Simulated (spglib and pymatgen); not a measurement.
Simulated powder pattern, Fe Kα, λ = 1.93735 Å (kinematic, ideal powder, no thermal factors, no anomalous dispersion; the 14 strongest lines at most, above 1 %, up to 2θ = 90°):

| 2θ (°) | I/Imax (%) |
|---|---|
| 37.17 | 15 |
| 41.02 | 19 |
| 42.65 | 56 |
| 45.18 | 100 |
| 46.12 | 67 |
| 53.05 | 6.8 |
| 56.54 | 9.0 |
| 61.42 | 9.6 |
| 64.34 | 17 |
| 67.27 | 8.0 |
| 70.33 | 13 |
| 72.19 | 16 |
| 82.75 | 27 |
| 86.53 | 19 |

### Question
To which candidate does the pattern belong?
A. Dy(GePd)2, I4/mmm (No. 139), a = b = 4.2248 Å, c = 10.1508 Å, α = β = γ = 90.00°
B. Dy2Pd2Pb, P4/mbm (No. 127), a = b = 7.8206 Å, c = 3.6384 Å, α = β = γ = 90.00°
C. YPdPb, P-62m (No. 189), a = b = 7.7548 Å, c = 3.9292 Å, α = β = 90.00°, γ = 120.00°
D. DyPdPb, P-62m (No. 189), a = b = 7.7421 Å, c = 3.9131 Å, α = β = 90.00°, γ = 120.00°

### Answer
B, Dy2Pd2Pb, P4/mbm (No. 127), a = b = 7.8206 Å, c = 3.6384 Å, α = β = γ = 90.00°

Other candidates: YPdPb, DFT-relaxed, Materials Project mp-1205369; DyPdPb, DFT-relaxed, Materials Project mp-1080454; Dy(GePd)2, DFT-relaxed, Materials Project mp-22180.

The structure is the DFT-relaxed one (GGA, GGA+U or r2SCAN) of Materials Project entry mp-31088. Worked out with spglib and pymatgen to 0.01 Å.
